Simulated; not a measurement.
Worked example: self-consistent single point of CsCaH₃ (Pm-3m, 5 atoms in the cell) in the unnamed code.

Level of theory: LDA (PW92), default PAW files made with PBE (plane waves; the unnamed code).

```
CsCaH3
1.0
    4.62119     0.00000     0.00000
    0.00000     4.62119     0.00000
    0.00000     0.00000     4.62119
Cs Ca H
1 1 3
Cartesian
  0.00000   0.00000   0.00000
  2.31060   2.31060   2.31060
  2.31060   0.00000   2.31060
  0.00000   2.31060   2.31060
  2.31060   2.31060   0.00000
```

Reference input (self-consistent single point, DFT, PBEsol, plane waves, default PAW files made with PBE): basis.ecutwfc = 30.9 Ry; kpoints.mp_grid.grid = 6 6 6; hamiltonian.xc = pbesol; hamiltonian.pseudopotentials = {kind: paw} (the program's default PAW files); scf.occupations.method = fermi_dirac; scf.occupations.width = 0.0007 Ry. This run's input differs from it in these lines:

Input for the unnamed code:
```diff
@@ -16,3 +16,3 @@
 hamiltonian:
-  xc: pbesol
+  xc: lda
   pseudopotentials: { kind: paw }
```

Log, with long lists cut:

```
SCF iter   1: F=—  HF=-7326.578289 eV  |F-HF|=—  |Δ(HF+E_count)|=         —  Δρ=1.02e-2  dr2=9.35e-2  ethr=1.77e-3  ⟨swp⟩=8.5  Hψ=2206  notcnv=0
all-band conjugate gradients solve this SCF's bands
preconditioner: auto → Resta (q_TF=auto, 2.124 Å⁻¹)
SCF iter   2: F=—  HF=-7326.549992 eV  |F-HF|=—  |Δ(HF+E_count)|=   2.83e-2  Δρ=4.26e-3  dr2=1.72e-2  ethr=4.25e-4  ⟨swp⟩=1.3  Hψ=494  notcnv=0  defer=1
SCF iter   3: F=—  HF=-7326.544178 eV  |F-HF|=—  |Δ(HF+E_count)|=   5.81e-3  Δρ=4.73e-4  dr2=1.51e-4  ethr=7.81e-5  ⟨swp⟩=2.0  Hψ=449  notcnv=0  defer=20
SCF iter   4: F=—  HF=-7326.544140 eV  |F-HF|=—  |Δ(HF+E_count)|=   3.79e-5  Δρ=1.18e-4  dr2=7.67e-6  ethr=6.88e-7  ⟨swp⟩=2.9  Hψ=496  notcnv=0  defer=20
SCF iter   5: F=—  HF=-7326.544143 eV  |F-HF|=—  |Δ(HF+E_count)|=   3.26e-6  Δρ=2.97e-5  dr2=4.08e-7  ethr=3.48e-8  ⟨swp⟩=1.4  Hψ=346  notcnv=0  defer=20
SCF iter   6: F=-7326.544144 eV  HF=-7326.544144 eV  |F-HF|=3.14e-9  |Δ(HF+E_count)|=   2.32e-7  Δρ=2.19e-6  dr2=2.70e-9  ethr=4.55e-10  ⟨swp⟩=8.8  Hψ=1507  notcnv=0
SCF 1 converged in 6 iterations: F = -7326.544144 eV  dr2 = 2.70e-9
Free energy (F): -7326.544144 eV
Internal energy: -7326.544144 eV  (E = F + TS)
E sigma→0 (E₀):  -7326.544144 eV
Fermi energy:    4.194933 eV
--- Forces (eV/Å), atoms counted from 1 ---
  atom   1  Cs     0.00000000     0.00000000     0.00000000
   [... zero for the other atoms too ...]
--- Stress (GPa, compression-positive) ---
       -2.362000      -0.000000       0.000000
       -0.000000      -2.362000      -0.000000
        0.000000      -0.000000      -2.362000
  P = ⅓ Tr σ = -2.3620 GPa (-23.620 kbar)
  The stress holds the Pulay correction. Without it, at fixed plane waves, as pw.x and ABINIT print it: P = -2.4100 GPa
```

The run converged in 6 iterations. Against the reference run the pressure goes from -1.21 to -2.36 GPa and the gap on the mesh goes from 2.953 to 2.810 eV.

The starting cell comes from a database of computed structures (which also holds hypothetical and non-ambient phases and stackings), without a prior relaxation at this level. The unnamed code's pressure includes its estimate of the finite-basis (Pulay) stress.
